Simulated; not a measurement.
## SiGe in Fm-3m

Space group Fm-3m (No. 225); a = b = c = 5.239 Å, α = β = γ = 90.00°

```json
[
 {"atom": "Si", "site": "4a", "symmetry": "m-3m", "x": "0.0000", "y": "0.0000", "z": "0.0000"},
 {"atom": "Ge", "site": "4b", "symmetry": "m-3m", "x": "0.5000", "y": "0.5000", "z": "0.5000"}
]
```

Problem. What layers does a cut along (211) meet, and what is the surface unit cell?

Solution. Surface mesh 3.704 Å × 9.073 Å, angle 90.0°, area 33.61 Å². The stacking repeats (up to a lateral shift) every 1.069 Å. Layers (atoms within 0.1 Å grouped), per mesh:

```json
[
 {"layer": "1", "height (Å)": "0.00", "atoms": "Ge Si", "gap to next (Å)": "1.07"}
]
```

Cell and atoms are relaxed ones (PBE, not spin-polarised, no dispersion term). The cell is a decorated prototype, which may or may not be a known phase. (spglib and pymatgen; tolerance 0.01 Å.)
